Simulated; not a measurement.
# 1T-MgBrI monolayer in a perpendicular field, part 2 of 2

What dipole does a perpendicular field induce in the 1T-MgBrI monolayer, and does the gap follow? A positive field points along +c.

Plane-wave DFT, PBE-D3(BJ), built-in PAW.

So far, gap on the k-mesh (eV): step 2 (relaxation) 3.57.

### Step 3. Atoms held, field 0

A sawtooth potential applies the field, turning back in the middle of the vacuum. With the dipole correction the typed value is the field outside the slab. The induced dipole is small, so the SCF threshold is tight.

The cell differs from the one that the last finished run ended in (c 36.010 → 21.188 Å).

Contents of input.yaml:

```yaml
crystal:
  lattice:
    - [3.9931564966, 0.0, 0.0]
    - [-1.9965782483, 3.4581749673, 0.0]
    - [0.0, 0.0, 21.1878771367]
  atoms:
    - { symbol: I, position: [0.6666666667, 0.3333333333, 0.4247712002] }
    - { symbol: Mg, position: [0.0, 0.0, 0.5067600914] }
    - { symbol: Br, position: [0.3333333333, 0.6666666667, 0.5752287998] }
kpoints:
  mp_grid: { grid: [12, 12, 1] }
  band_path:
    path: [[0, 0, 0], [0.5, 0, 0], [0.33333333, 0.33333333, 0], [0, 0, 0]]
    npoints: 16
hamiltonian:
  xc: pbe
  dispersion: d3bj
scf:
  occupations: { method: fermi_dirac, width: 0.02585 }
  convergence: { dr2_threshold: 1.0e-10 }
efield:
  axis: 3
  dipole_correction: true
  ramp_position: 0.97
  ramp_width: 0.06
  amplitude: 0
output:
  dos: { projected: true, e_range: [-6, 5] }
  write_potential: true
  write_density: true
  volumetric_format: npy
  elf: true
```

Launch:

```bash
> dft run input.yaml --threads 2 --pin off --max-ram 3072MiB --backend cpu --events-out ev --progress --plain --runs-dir out
```

Numbers of over 12 decimals in the logs are rounded to 6 here.

Log:

```text
[...]
Crystal: 3 atoms, lattice volume = 292.584 Å³
Basis set: ecut = 420 eV, 5771 PW (Γ)
Bands: 21, of which v1, the nominal top of the filled ones, is band 17 counted from 1 (16 counted from 0)
Symmetry: 6 space group operations
[...]
k-points: 19 of 144 (time reversal used)
[...]
SCF iter   1: F=—  HF=-12224.323949 eV  |F-HF|=—  |Δ(HF+E_count)|=         —  Δρ=5.32e-4  dr2=4.12e-3  ethr=1.77e-3  p=0.020 e·Å  D=1.24e-2 V/Å  ΔV_dip=-0.26 eV  dr2_dipole=1.62e-3  V_vac-E_F(+/−)=4.23/4.49 eV  ⟨swp⟩=14.3  Hψ=3014  notcnv=0
efield: sawtooth ramp at fractional position 0.9700 (set: `efield.ramp_position`, or a place that a band, a saddle search or an elastic batch's reference lends), width 0.0600; the density the first Hamiltonian is built on has a dipole p = 0.020 e·Å; the dipole correction subtracts the counter field D = 1.24e-2 V/Å, which shifts the + side's vacuum level by -0.26 eV against the − side's; the planar-averaged density in the ramp window peaks in size at 8.9e-6 e/Å³
[...]
SCF iter   2: F=—  HF=-12224.322936 eV  |F-HF|=—  |Δ(HF+E_count)|=   1.01e-3  Δρ=4.18e-4  dr2=1.00e-3  ethr=1.21e-5  p=-0.004 e·Å  D=-2.40e-3 V/Å  ΔV_dip=0.05 eV  dr2_dipole=4.55e-5  V_vac-E_F(+/−)=4.40/4.35 eV  ⟨swp⟩=4.1  Hψ=927  notcnv=0
[...]
SCF iter   9: F=-12224.323062 eV  HF=-12224.323062 eV  |F-HF|=2.36e-11  |Δ(HF+E_count)|=  8.51e-10  Δρ=6.77e-8  dr2=9.80e-12  ethr=1.00e-12  p=-0.004 e·Å  D=-2.77e-3 V/Å  ΔV_dip=0.06 eV  dr2_dipole=3.50e-14  V_vac-E_F(+/−)=4.38/4.33 eV  ⟨swp⟩=5.8  Hψ=1323  notcnv=0
SCF 1 converged in 9 iterations: F = -12224.323062 eV  dr2 = 9.80e-12
[...]
NSCF: frozen V_eff on 49 k-points
efield: sawtooth ramp at fractional position 0.9700 (kept from the solve that this one continues, or follows in the run), width 0.0600; the density the first Hamiltonian is built on has a dipole p = -0.004 e·Å; the dipole correction subtracts the counter field D = -2.77e-3 V/Å, which shifts the + side's vacuum level by +0.06 eV against the − side's; the planar-averaged density in the ramp window peaks in size at 5.7e-6 e/Å³
WARN: The output density's exchange-correlation potential varies sharply where the density is thin. Do not read a vacuum level from v_tot or v_xc, or from such a field of the output density. On a cell that repeats whose density bears no net charge and no dipole along the vacuum's axis use v_es (v_loc + v_h of the components); under efield.dipole_correction with no amplitude use v_es + v_field, which holds any externa [...]
SCF converged after 9 iterations
Free energy (F): -12224.323062 eV
[...]
Internal energy: -12224.323062 eV  (E = F + TS)
E sigma→0 (E₀):  -12224.323062 eV
Fermi energy:    -1.048974 eV
Dipole field:    D = -0.002767 V/Å  (p = -0.004474 e·Å, saw-weighted, corrected)
Work function:   Φ+ = 4.3847 eV   Φ− = 4.3261 eV
Levels:          The Fermi level and band energies are counted from a zero that moves with the ramp; work functions are not
[...]
--- Band table (eV; the first three rows and the last of 19) ---
  k-point 0: bands = [... 13 lower, -4.4353, -4.1431, -2.8450, -2.8450, 0.7221, 2.1886, 2.9455, 3.0712]
  k-point 1: bands = [... 13 lower, -4.4777, -4.0925, -3.1656, -2.9038, 0.9653, 2.4794, 3.0179, 3.1169]
  k-point 2: bands = [... 13 lower, -4.5894, -4.0680, -3.8352, -3.0562, 1.4819, 2.7046, 3.1048, 3.3656]
  k-point 18: bands = [... 13 lower, -5.8223, -5.3082, -4.3832, -3.9813, 1.7657, 3.4112, 3.9477, 5.0176]
```

The job ended after 20 s (2 threads of Intel Xeon at 2.70GHz, shared host; peak memory 0.55 GiB).

Numbers from this step:

```
dipole along the normal            : -0.004474 e·Å
gap along the path                 : 3.567 eV
smallest direct gap along the path : 3.567 eV
step between the vacuum levels     : 0.05863 eV
ionisation energy, upper face      : 6.181 eV
electron affinity, upper face      : 2.614 eV
ionisation energy, lower face      : 6.122 eV
gap, the smaller of path and mesh  : 3.567 eV
```

Running mean over a fixed 2.5 Å (it still follows the layers) of the planar mean; the ramp of the sawtooth is left out. Electron's electrostatic potential energy less the Fermi level against z:

```csv
z (Å),electron's electrostatic potential energy less the Fermi level (eV)
3.0,4.33
3.5,4.33
4.0,4.33
4.5,4.33
5.0,4.32
5.5,4.32
6.0,4.28
6.5,4.14
7.0,3.50
7.5,2.20
8.0,0.846
8.5,-0.685
9.0,-2.00
9.5,-3.41
10.0,-4.17
10.5,-4.63
11.0,-5.66
11.5,-6.37
12.0,-5.02
12.5,-3.09
13.0,-1.29
13.5,1.30
14.0,3.48
14.5,4.20
15.0,4.35
15.5,4.38
16.0,4.38
16.5,4.38
17.0,4.38
17.5,4.38
18.0,4.38
```

The density of states has structure finer than the step of the table below, so its rows give means over 0.25 eV, whole bins alone (the curve runs from -6 to 3.76 eV). Peaks (eV: height): -5.610: 5.86, -5.310: 9.87, -5.010: 6.78, -3.880: 14.3, -2.940: 20.3, 2.790: 7.17.

Density of states against energy, zero at the Fermi level of the run, which the smearing sets inside the gap; means over each step:

```csv
energy (eV),density of states (states/eV a cell)
-5.75,2.74
-5.50,2.82
-5.25,3.43
-5.00,3.35
-4.75,1.92
-4.50,1.90
-4.25,2.20
-4.00,5.04
-3.75,4.41
-3.50,2.06
-3.25,2.02
-3.00,8.06
-2.75,2.85
-2.50,2.30
-2.25,1.38
-2.00,1.06
-1.75,0.225
-1.50,0
-1.25,0
-1.00,0
-0.75,0
-0.50,0
-0.25,0
0.00,0
0.25,0
0.50,0
0.75,0
1.00,0
1.25,0
1.50,0
1.75,0.0308
2.00,0.591
2.25,1.32
2.50,1.79
2.75,3.38
3.00,0.882
3.25,0.0376
3.50,0.492
```

Projected DOS per atom over height of the atomic layer and energy from the Fermi level. Layers: I Mg Br from below.

Ten even steps from '0' (0.00 states/eV) to '9' (3.48 states/eV), each cell a mean:
```
000
000
140
010
000
000
000
000
000
000
000
000
100
300
701
903
204
309
004
304
214
113
```
Columns: height of the atomic layer (Å) from 9 to 12.2 (not evenly spaced); rows upwards: energy from the Fermi level (eV) from -5.96 to 3.76.

The electronic bands at the labelled points (eV, zero at the Fermi level of the run, which the smearing sets inside the gap):

```csv
point,band 14,band 15,band 16,band 17,band 18,band 19,band 20,band 21
Γ,-3.39,-3.09,-1.80,-1.80,1.77,3.24,3.99,4.12
halfway,-3.68,-3.52,-2.93,-2.20,2.76,3.57,4.26,4.83
M,-3.95,-3.87,-3.00,-2.54,1.97,3.62,3.98,5.10
halfway,-4.44,-3.92,-3.08,-2.94,2.52,4.43,4.54,5.19
K,-4.77,-4.26,-3.33,-2.93,2.81,4.46,5.00,6.07
halfway,-4.11,-3.50,-2.95,-2.54,3.07,4.04,4.23,5.13
Γ,-3.39,-3.09,-1.80,-1.80,1.77,3.24,3.99,4.12
```

The electronic bands as a text plot (rows in eV, shown from -5.9 to 4.1 only):

```
    3.9 |+++++++         +++++++++                  +++++++++++++
    3.5 | +++   +++++++++++++++                             ++++
    3.1 |+                                      +++++++++       +
    2.7 |      +++++++             +++++++++++++         +
    2.2 |   +++       ++++++   ++++                       +++
    1.8 |+++                +++                              ++++
    1.4 |
    1.0 |
    0.6 |
    0.1 |
   -0.3 |
   -0.7 |
   -1.1 |
   -1.5 |
   -2.0 |**********                                      ********
   -2.4 |   ***    ************                     *****   *
   -2.8 |      *************   *****************************
   -3.2 |**********         ***   *****************   ***********
   -3.6 | **************                        ****** *********
   -4.0 |    ****     ******************* ******   ****  ***
   -4.5 |        ***              ***    *     **** *****
   -4.9 |           *****            ***************
   -5.3 |*************   ************            ****************
   -5.7 |             ***************************
         Γ                   M           K                      Γ
```

Valence density in the ca plane at fractional y = 0.000, with atoms of Mg within 0.2 Å of it. It is the smooth field of the valence electrons, not physical close to the nuclei.

Ten steps, logarithmic in the rise over the least value, from '0' (0 e/Å³) to '9' (25 e/Å³), each cell a mean:
```
00000000000000000027871000000000000000000000
00000000000000000002320000000000000000000000
00000000000000011100000100000000000000000000
00000000000001111110001111000000000000000000
00000000000001122110001111100000000000000000
00000000000001111110001111000000000000000000
00000000000000111100001111000000000000000000
00000000000000000000100000000000000000000000
00000000000000000014641000000000000000000000
00000000000000000038982000000000000000000000
```
Columns run along c (16.0 Å, from fractional 0.16 to 0.92 of the cell), rows up along a (4.0 Å). Atoms in or near the plane, at fractional coordinates: Mg at (0.51, 0.00).

Electrostatic potential energy in the ca plane at fractional y = 0.000, with atoms of Mg within 0.2 Å of it. With pseudopotentials it is smooth inside the atoms' cores, unlike the true potential.

Ten even steps from '0' (-15 eV) to '9' (3 eV), each cell a mean:
```
99999999999999999999862000037899999999999999
99999999999999999999875100257899999999999999
99999999999999999988777655678899999999999999
99999999999999999876677777777789999999999999
99999999999999999864467888876789999999999999
99999999999999999865567888877789999999999999
99999999999999999987777766777889999999999999
99999999999999999998876422468899999999999999
99999999999999999999873000047899999999999999
99999999999999999999861000036899999999999999
```
Columns run along c (16.0 Å, from fractional 0.09 to 0.84 of the cell; values clipped at the 3rd and 97th percentile), rows up along a (4.0 Å). Atoms in or near the plane, at fractional coordinates: Mg at (0.51, 0.00).

ELF in the ca plane at fractional y = 0.000, with atoms of Mg within 0.2 Å of it. It is the smooth field of the valence electrons, not physical close to the nuclei.

Ten even steps from '0' (0.00) to '9' (0.77), each cell a mean:
```
00000000000000000000110444300000000000000000
00000000000000000123441122013210000000000000
00000000000000013578886200367753200000000000
00000000000000146899998412689986420000000000
00000000000001257999998412699998531000000000
00000000000000247999998412699997521000000000
00000000000000125789997411588875310000000000
00000000000000001345664100145432100000000000
00000000000000000011220244101100000000000000
00000000000000000000001434400000000000000000
```
Columns run along c (16.0 Å, from fractional 0.09 to 0.84 of the cell), rows up along a (4.0 Å). Atoms in or near the plane, at fractional coordinates: Mg at (0.51, 0.00).

The gap is 3.57 eV, with the valence edge 6.18 eV and the conduction edge 2.61 eV under the upper vacuum level. Spin-orbit coupling, left out in this run, matters for the bands of elements this heavy.

### Step 4. Single point, field 0.1 V/Å

Changes to input.yaml since step 3:

```diff
@@ -25,5 +25,4 @@
   ramp_width: 0.06
-  amplitude: 0
+  amplitude: 0.1
 output:
-  dos: { projected: true, e_range: [-6, 5] }
   write_potential: true
@@ -31,2 +30 @@
   volumetric_format: npy
-  elf: true
```

Log:

```text
[...]
Crystal: 3 atoms, lattice volume = 292.584 Å³
Basis set: ecut = 420 eV, 5771 PW (Γ)
Bands: 21, of which v1, the nominal top of the filled ones, is band 17 counted from 1 (16 counted from 0)
Symmetry: 6 space group operations
[...]
k-points: 19 of 144 (time reversal used)
[...]
--- Band table (eV; the first three rows and the last of 19) ---
  k-point 0: bands = [... 13 lower, -4.4159, -4.1554, -2.8828, -2.8828, 0.7276, 2.1360, 2.6969, 3.2861]
  k-point 1: bands = [... 13 lower, -4.4586, -4.1054, -3.2024, -2.9413, 0.9705, 2.4012, 2.8081, 3.3270]
  k-point 2: bands = [... 13 lower, -4.5711, -4.0914, -3.8622, -3.0930, 1.4847, 2.6281, 2.9874, 3.4903]
  k-point 18: bands = [... 13 lower, -5.8342, -5.3289, -4.3870, -4.0142, 1.7481, 3.3793, 3.9347, 5.0225]
[key lines of the parts left out:]
SCF converged after 10 iterations
Free energy (F): -12224.324449 eV
Fermi energy:    -1.065117 eV
Dipole field:    D = 0.019925 V/Å  (p = 0.032218 e·Å, saw-weighted, corrected)
```

The job ended after 20 s (2 threads; peak memory 0.52 GiB).

The dipole is 0.0322 e·Å, 0.0367 e·Å from its value without field, and the gap 3.610 eV.

### Step 5. Single point, field -0.1 V/Å

Changes to input.yaml since step 4:

```diff
@@ -25,3 +25,3 @@
   ramp_width: 0.06
-  amplitude: 0.1
+  amplitude: -0.1
 output:
```

Log:

```text
[...]
Crystal: 3 atoms, lattice volume = 292.584 Å³
Basis set: ecut = 420 eV, 5771 PW (Γ)
Bands: 21, of which v1, the nominal top of the filled ones, is band 17 counted from 1 (16 counted from 0)
Symmetry: 6 space group operations
[...]
k-points: 19 of 144 (time reversal used)
[...]
--- Band table (eV; the first three rows and the last of 19) ---
  k-point 0: bands = [... 13 lower, -4.4555, -4.1310, -2.8080, -2.8080, 0.7115, 2.2310, 2.7573, 3.1888]
  k-point 1: bands = [... 13 lower, -4.4977, -4.0798, -3.1296, -2.8671, 0.9542, 2.5317, 2.8234, 3.2333]
  k-point 2: bands = [... 13 lower, -4.6088, -4.0460, -3.8076, -3.0201, 1.4723, 2.7186, 3.0686, 3.3439]
  k-point 18: bands = [... 13 lower, -5.8126, -5.2873, -4.3791, -3.9489, 1.7820, 3.4404, 3.9568, 4.9991]
[key lines of the parts left out:]
SCF converged after 10 iterations
Free energy (F): -12224.325343 eV
Fermi energy:    -1.035847 eV
Dipole field:    D = -0.025453 V/Å  (p = -0.041155 e·Å, saw-weighted, corrected)
```

The job ended after 23 s (2 threads; peak memory 0.52 GiB; 43 s of CPU time).

The dipole is -0.0412 e·Å, -0.0367 e·Å from its value without field, and the gap 3.520 eV.

### Step 6. Response, atoms held

This step: plane-wave DFT, PBE-D3(BJ), built-in PAW; response to a field along the normal, atoms held.

The dipoles give the slope, and the difference of two potentials shows where the field is screened.

This step gave:

- equivalent conductor thickness p/(ε₀AE): 4.807 Å
- distance between the outer atoms: 3.188 Å

Dipole of the cell against applied field:

```csv
applied field (V/Å),dipole of the cell (e·Å)
-0.1000,-0.0412
0.0000,-0.00447
0.1000,0.0322
```

Local field over the applied field, running mean. From the potentials at -0.1 and 0.1 V/Å; running mean over 2.5 Å. Table of local field over applied field by z:

z (Å), local field over applied field and a bar from the least value:
```
     4.12      0.999 ##############################
     4.56      0.998 ##############################
     5.00      0.995 ##############################
     5.44      0.988 ##############################
     5.89      0.968 #############################
     6.33      0.923 ###########################
     6.77      0.837 ########################
     7.21      0.707 ####################
     7.65      0.555 ##############
     8.09      0.398 #########
     8.53      0.258 ####
     8.98      0.167 #
     9.42      0.151 
     9.86      0.176 #
    10.30      0.201 ##
    10.89      0.220 ##
    11.33      0.230 ###
    11.77      0.235 ###
    12.21      0.271 ####
    12.65      0.361 #######
    13.10      0.496 ############
    13.54      0.643 #################
    13.98      0.781 ######################
    14.42      0.890 ##########################
    14.86      0.953 ############################
    15.30      0.982 #############################
    15.74      0.993 ##############################
    16.19      0.998 ##############################
    16.63      0.999 ##############################
    17.07      1.000 ##############################
```

Electrons, planar mean, per unit field. Table of induced electron density by z:

z (Å), induced electron density (e/Å³ per V/Å) and a bar from the least value:
```
     4.12    0.00000 ###############
     4.56    0.00001 ###############
     5.00    0.00002 ################
     5.44    0.00005 ################
     5.89    0.00015 ################
     6.33    0.00038 #################
     6.77    0.00090 ###################
     7.21    0.00195 ########################
     7.65    0.00330 ##############################
     8.09    0.00319 ##############################
     8.53    0.00132 #####################
     8.98    0.00080 ###################
     9.42   -0.00022 ##############
     9.86   -0.00172 ########
    10.30   -0.00207 ######
    10.89    0.00079 ###################
    11.33    0.00201 ########################
    11.77    0.00032 #################
    12.21   -0.00073 ############
    12.65   -0.00187 #######
    13.10   -0.00350 
    13.54   -0.00269 ####
    13.98   -0.00134 ##########
    14.42   -0.00056 #############
    14.86   -0.00022 ##############
    15.30   -0.00008 ###############
    15.74   -0.00003 ###############
    16.19   -0.00001 ###############
    16.63    0.00000 ###############
    17.07    0.00000 ###############
```

The smaller of the gaps on the path and on the k-mesh, counted as 0 under 0.03 eV; in a wide-gap layer a fall can come from a state in the tilted vacuum. Table of gap by applied field:

```csv
applied field (V/Å),gap (eV)
-0.1000,3.52
0.0000,3.57
0.1000,3.61
```

By hand: between -0.1 and 0.1 V/Å the dipole changes by 0.07337 e·Å, a slope of 0.3669 e·Å²/V. A perfect conductor of thickness t has p = ε₀AEt, so t = 180.95 × 0.3669 / 13.809 = 4.81 Å (e/ε₀ = 180.95 V·Å, A in Å²).

The induced dipole is that of a conductor 4.81 Å thick.

### Step 7. Outcome

```
gap without field                          : 3.57 eV
ionisation energy, upper face              : 6.18 eV
electron affinity, upper face              : 2.61 eV
step between the vacuum levels             : 0.0586 eV
equivalent conductor thickness, atoms held : 4.81 Å
```

What this shows: The induced dipole equals that of a perfect conductor 4.81 Å thick, while the outer atoms lie 3.19 Å apart; an out-of-plane ε follows only once a thickness t is chosen, by 1 − 1/ε = 4.81 Å / t. The two faces differ: the vacuum level above lies 0.06 eV higher than the one below. The gap goes from 3.57 eV to 3.52 eV at -0.1 V/Å. Semilocal functionals give gaps that are too small, and excitons are not included. Spin-orbit coupling is left out, which matters for the bands of elements this heavy.

[Logs are printed without paths, hosts, clocks, repeated set-up lines and the standing remarks that a program may print on its own settings, such as how far it seeks lower states.]

[Hosts, paths, dates, database ids (printed as entryN), source tags and the programs' standing remarks are cut or masked in the printed files.]

[Maps of the electrostatic potential energy from the program leave out the sawtooth potential of an applied field or a dipole correction, so their vacuum need not be flat; planar profiles and work functions include it.]

[The density of states shown here was stored with 400 of the rows of the run's finer table, so its peaks can read low, often by over a quarter, or be missed, and its means over a window can be off by a tenth or more.]
